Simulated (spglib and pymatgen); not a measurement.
**Ce₃(GeRh)₄: a form to analyse**

An unreduced description of a crystal follows.

```xyz
11
Lattice="10.1659 -6.1204 5.2339 12.3591 -3.9226 0.2561 22.2548 -8.6130 9.2146" Properties=species:S:1:pos:R:3 pbc="T T T"
Ce    21.1526    -9.1315     6.8687
Ce    27.7042   -12.0526     8.4655
Ce    35.5558   -14.8985    12.2744
Ge    23.1871    -9.3838     9.2598
Ge    17.5743    -7.5360     5.9965
Ge    25.3995   -10.3703     9.7990
Ge    21.1166    -7.5276     4.1037
Rh    15.3668    -6.5518     5.4585
Rh    31.0608   -11.3065     8.4226
Rh    29.8849   -12.3701    10.8922
Rh    10.9650    -4.5892     4.3856
```

Reduce this cell to its standard setting and name the space group.

Orthorhombic, point group mmm, Pearson symbol oI22; the primitive cell holds 11 atoms. Sites, in one of the equivalent choices of origin:

Space group Immm (No. 71); a = 3.9988 Å, b = 4.2929 Å, c = 25.2661 Å, α = β = γ = 90.00°

```json
[
 {"atom": "Ce", "site": "4j", "symmetry": "mm2", "x": "0.0000", "y": "0.5000", "z": "0.1454"},
 {"atom": "Ce", "site": "2a", "symmetry": "mmm", "x": "0.0000", "y": "0.0000", "z": "0.0000"},
 {"atom": "Ge", "site": "4j", "symmetry": "mm2", "x": "0.5000", "y": "0.0000", "z": "0.1957"},
 {"atom": "Ge", "site": "4i", "symmetry": "mm2", "x": "0.0000", "y": "0.0000", "z": "0.4509"},
 {"atom": "Rh", "site": "4j", "symmetry": "mm2", "x": "0.5000", "y": "0.0000", "z": "0.0977"},
 {"atom": "Rh", "site": "4i", "symmetry": "mm2", "x": "0.0000", "y": "0.0000", "z": "0.2518"}
]
```

Structure: Materials Project mp-1206300, relaxed with DFT. Analysis: spglib and pymatgen, 0.01 Å.
